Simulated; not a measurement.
Someone proposes this structure and relaxes it. [Al(Me)(OH)2]+ (intended: bonds 1 Al–C, 2 Al–O, 3 C–H, 2 H–O), torsions set: O6-Al1-C2-H3 = -60 deg.

```xyz
9

Al     0.4268     0.3791     0.0407
C     -1.0754    -0.9264    -0.0884
H     -1.9937    -0.4950     0.3058
H     -0.8644    -1.8371     0.4657
H     -1.2744    -1.1925    -1.1246
O      0.2862     1.8158    -0.7508
H      0.2560     2.6413    -1.2080
O      1.7495    -0.0463     0.9255
H      2.4897    -0.3390     1.4343
```
Charge +1, spin multiplicity 2.

Task: What does the optimisation end at, by PBE0/def2-TZVP, unrestricted?

Result: After 19 energy evaluations the energy has fallen by 78.3 kJ/mol and the intended bonds are there. The end point (Cs): probably a shallow saddle point (26i cm⁻¹; another run reaches a lower structure with the same bonds). The set torsions now read -59°.

Final geometry:
```xyz
9

Al     0.5396     0.5482    -0.0027
C     -1.0460    -0.9892    -0.0321
H     -1.7532    -0.2836     0.4116
H     -0.7559    -1.8600     0.5446
H     -0.9860    -1.0435    -1.1223
O     -0.0795     1.7515    -0.9209
H      0.2054     2.6177    -1.2121
O      1.7816    -0.0038     0.9040
H      2.0944    -0.7374     1.4301
```

At the end point <S²> = 0.76. Bonds are judged by distance (1.2 times the sum of covalent radii, 1.32 for bridging hydrogen, 1.5 where pieces are held stiffly; atoms across a flat four-ring of two O, N, S or halogen bridges, and doubly bridged s-block atoms, are not joined).
